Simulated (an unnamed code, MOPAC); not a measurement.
Breaking a bond: SMILES C=CF (C2H3F). The C2–F6 bond (C2 also carries C, H; F6 carries nothing else) is pulled apart rigidly from the PBE0/def2-TZVP optimised geometry.

Levels of theory: PM6, restricted, heats of formation (MOPAC); MRCISD+Q = FIC MRCISD+Q on CASSCF(2,2)/cc-pVTZ, frozen core in the unnamed code.

Energies relative to the lowest point of each curve near equilibrium, in mEh:

```json
[
 {"R / Å": "1.06", "PM6": "112.1"},
 {"R / Å": "1.13", "PM6": "54.7"},
 {"R / Å": "1.20", "PM6": "20.9"},
 {"R / Å": "1.34", "PM6": "0.0"},
 {"R / Å": "1.55", "PM6": "26.4"},
 {"R / Å": "1.82", "PM6": "86.9"},
 {"R / Å": "1.99", "PM6": "123.7"},
 {"R / Å": "2.21", "PM6": "163.8"},
 {"R / Å": "2.72", "PM6": "221.0"},
 {"R / Å": "2.89", "PM6": "232.4"},
 {"R / Å": "3.65", "PM6": "262.4"},
 {"R / Å": "4.00", "PM6": "270.4"}
]
```

Task: What does MRCISD+Q give at the same points?

Result: 1.06: 114.6; 1.13: 54.5; 1.20: 20.7; 1.34: 0.0; 1.55: 22.2; 1.82: 74.6; 1.99: 106.6; 2.21: 141.1; 2.72: 183.9; 2.89: 189.4; 3.65: 196.7; 4.00: 197.3 (mEh).

The restricted form behind PM6 keeps the bonding electrons paired and can't separate into open-shell fragments.
